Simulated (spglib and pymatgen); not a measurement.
Space group R-3m, hexagonal axes (No. 166); a = 12.7124 Å, b = 12.7124 Å, c = 7.8417 Å, α = 90.00°, β = 90.00°, γ = 120.00°

```tsv
atom	site	symmetry	x	y	z
Cr	3b	-3m	0.0000	0.0000	0.5000
Cr	18h	.m	0.1146	0.2292	0.0834
Cr	18h	.m	0.1444	0.0722	0.2491
Ga	3a	-3m	0.0000	0.0000	0.0000
Ga	18h	.m	0.0991	0.5496	0.0925
Ga	18g	.2	0.3851	0.3851	0.5000
```

### Question
Do the factor-group analysis of the Γ-point phonons.

### Answer
Point group -3m, 26 atoms in the primitive cell, 78 modes. Γ = 7A1g + 5A2g + 12Eg + 4A1u + 10A2u + 14Eu. Acoustic: A2u + Eu. IR active: 9A2u + 13Eu. Raman active: 7A1g + 12Eg. Silent: 5A2g + 4A1u. (Labels as in phonopy's character tables, standard setting.)

Coordinates from mp-1182452 of the Materials Project (computed, not measured). Analysis: spglib and pymatgen, 0.01 Å.
